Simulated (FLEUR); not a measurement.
# Variants of one calculation on CuH (P6_3mc, 4 atoms in the cell)

```
CELL_PARAMETERS angstrom
      2.82357     0.00000     0.00000
     -1.41179     2.44528     0.00000
      0.00000     0.00000     4.55884
ATOMIC_POSITIONS crystal
  Cu 0.66667 0.33333 0.49832
  Cu 0.33333 0.66667 0.99832
  H  0.66667 0.33333 0.87668
  H  0.33333 0.66667 0.37668
```

Base run A: LDA (Perdew-Zunger), all-electron FLAPW (FLEUR), scalar-relativistic valence in FLEUR, self-consistent single point.

Its settings: Kmax = 4.7 1/bohr; GmaxXC = 18.8 1/bohr; xcFunctional = pz; jspins = 1; l_soc = F; mode = hist; fermiSmearingEnergy = 0.00183747 Htr; mesh (inpgen div1-3) = 11 11 6; inpgen gamma flag = true; Gmax = 18.8 1/bohr; numbands = 0; maxIterBroyd = 15; imix = Anderson; alpha = 0.05; precondParam = 0; minDistance = 1e-05 me/bohr^3; ctail = T; kcrel = 0; coretail_lmax = 0; theta = 0.

The starting cell comes from a database of computed structures (which also holds hypothetical and non-ambient phases and stackings), without a prior relaxation at this level. Values depend on the basis (sphere radii, cutoffs, local orbitals), which need not be converged.

ΔF is the free energy per atom less that of run A. A dash stands where there is no value to compare (another energy zero or no entropy term, no result, no spin, no clean gap, or a mesh too coarse for one). 

Run A gave: largest force (eV/Å) 0.013; gap on the mesh (eV) 0.508; basis size 379.

Runs:
- B: Kmax: 4.7 1/bohr → 3.64 1/bohr; Gmax: 18.8 1/bohr → 14.6 1/bohr; GmaxXC: 18.8 1/bohr → 14.6 1/bohr
- C: mode: hist → tetra; fermiSmearingEnergy: 0.00183747 Htr → 0.0001 Htr
- D: Gmax: 18.8 1/bohr → 10.3 1/bohr; GmaxXC: 18.8 1/bohr → 10.3 1/bohr
- E: lmax: {Cu: 8, H: 6} → {Cu: 4, H: 4}; lnonsphr: {Cu: 6, H: 4} → {Cu: 4, H: 4}
- F: maxIterBroyd: 15 → 99
- G: imix: Anderson → Pulay

Q: What does run D change against A?

A: The free energy goes down by 3.1 meV/atom and the gap on the mesh moves little (0.508 to 0.507 eV).

Q: What does run B change against A?

A: The free energy rises by 169 meV/atom, the largest force stays at 0.013 eV/Å and the gap on the mesh hardly changes (0.508 to 0.501 eV).

Q: What does run E change against A?

A: The free energy falls by 43.5 meV/atom, the largest force moves little (0.013 to 0.015 eV/Å) and the gap on the mesh moves little (0.508 to 0.514 eV).

```json
[
 {"run": "A", "ΔF (meV/atom)": "0.00", "largest force (eV/Å)": "0.013", "gap on the mesh (eV)": "0.508", "basis size": "379"},
 {"run": "B", "ΔF (meV/atom)": "168.8", "largest force (eV/Å)": "0.013", "gap on the mesh (eV)": "0.501", "basis size": "183"},
 {"run": "C", "ΔF (meV/atom)": "0.00", "largest force (eV/Å)": "0.013", "gap on the mesh (eV)": "–", "basis size": "379"},
 {"run": "D", "ΔF (meV/atom)": "-3.1", "largest force (eV/Å)": "–", "gap on the mesh (eV)": "0.507", "basis size": "379"},
 {"run": "E", "ΔF (meV/atom)": "-43.5", "largest force (eV/Å)": "0.015", "gap on the mesh (eV)": "0.514", "basis size": "379"},
 {"run": "F", "ΔF (meV/atom)": "0.00", "largest force (eV/Å)": "0.013", "gap on the mesh (eV)": "0.508", "basis size": "379"},
 {"run": "G", "ΔF (meV/atom)": "0.00", "largest force (eV/Å)": "0.013", "gap on the mesh (eV)": "0.508", "basis size": "379"}
]
```
